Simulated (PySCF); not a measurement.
The same groups moved round the core (butadiene amino+boryl). Gas-phase values, no solvent. One relaxed conformer stands for each flexible species; it need not be the lowest. Strings in code marks are SMILES.

Method: PBE-D3(BJ)/def2-TZVP // PBE0-D4/def2-TZVP (PySCF). All candidates: neutral, multiplicity 1. Excitations are Tamm–Dancoff values on a coarser integration grid. The basis has no diffuse functions, so Rydberg states are missing or too high.

* **T1 excitation (TDA)**: 1.86 eV
* **HOMO**: -4.73 eV
* **HOMO–LUMO gap**: 2.15 eV

Task: Name which member has these values.
(A) `BC(=C)/C=C/N`
(B) `B/C(N)=C/C=C`
(C) `B/C(C=C)=C/N`
(D) `B/C(N)=C\C=C`

Result: A, `BC(=C)/C=C/N`. The others give `B/C(N)=C\C=C`: 1.51 eV, -4.88 eV, 1.93 eV; `B/C(C=C)=C/N`: 2.87 eV, -5.16 eV, 3.29 eV; `B/C(N)=C/C=C`: 1.65 eV, -5.01 eV, 2.08 eV
